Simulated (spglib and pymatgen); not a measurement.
This cell was written in a non-standard basis with a shifted origin.

```cif
data_HoP
_chemical_formula_sum 'Ho1 P1'
_space_group_name_H-M_alt 'P 1'
_space_group_IT_number 1
_cell_length_a 6.89986
_cell_length_b 6.89986
_cell_length_c 3.98364
_cell_angle_alpha 150.000
_cell_angle_beta 150.000
_cell_angle_gamma 33.557
loop_
_space_group_symop_operation_xyz
  'x, y, z'
loop_
_atom_site_label
_atom_site_type_symbol
_atom_site_fract_x
_atom_site_fract_y
_atom_site_fract_z
_atom_site_occupancy
Ho1 Ho 0.36330 0.26208 0.31073 1
P1 P 0.86330 0.76208 0.81073 1
```

Determine the space group and list the independent atoms.

Cubic, point group m-3m, Pearson symbol cF8, rock salt structure; the primitive cell holds 2 atoms. Sites, in one of the equivalent choices of origin:

Space group Fm-3m (No. 225); a = b = c = 5.6337 Å, α = β = γ = 90.00°

| atom | site | symmetry | x | y | z |
|---|---|---|---|---|---|
| Ho | 4a | m-3m | 0.0000 | 0.0000 | 0.0000 |
| P | 4b | m-3m | 0.5000 | 0.5000 | 0.5000 |

The structure is the DFT-relaxed one (GGA, GGA+U or r2SCAN) of Materials Project entry mp-744. Worked out with spglib and pymatgen to 0.01 Å.
